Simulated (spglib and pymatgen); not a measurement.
The cell below is in an arbitrary setting: basis, origin, orientation and order of atoms are not standard.

```
CELL_PARAMETERS angstrom
      3.84496     6.32716     5.91552
      3.84496     0.00000     5.91552
      6.39233     0.00000     0.00000
ATOMIC_POSITIONS crystal
  As 0.20949 0.44290 0.66512
  As 0.99665 0.15574 0.16512
  As 0.70949 0.10346 0.79678
  As 0.49665 0.81630 0.29678
  Ru 0.86202 0.91548 0.47107
  Ru 0.36202 0.32582 0.99083
  Ru 0.34412 0.93338 0.97107
  Ru 0.84412 0.34372 0.49083
  Te 0.97791 0.63808 0.19164
  Te 0.72823 0.62112 0.77026
  Te 0.22823 0.88776 0.69164
  Te 0.47791 0.37144 0.27026
```

Q: What is the symmetry of this crystal? Give space group, standard cell and sites.

A: Monoclinic, point group 2/m, Pearson symbol mP12; the primitive cell holds 12 atoms. Sites, in one of the equivalent choices of origin:

Space group P2₁/c (No. 14); a = 6.392 Å, b = 6.327 Å, c = 6.441 Å, α = γ = 90.00°, β = 113.30°

```csv
atom,site,symmetry,x,y,z
Te,4e,1,0.1560,0.3752,0.3667
As,4e,1,0.6461,0.1436,0.3303
Ru,4e,1,0.7150,0.4910,0.2052
```

The structure is the DFT-relaxed one (GGA, GGA+U or r2SCAN) of Materials Project entry mp-1095634. (spglib and pymatgen; tolerance 0.01 Å.)
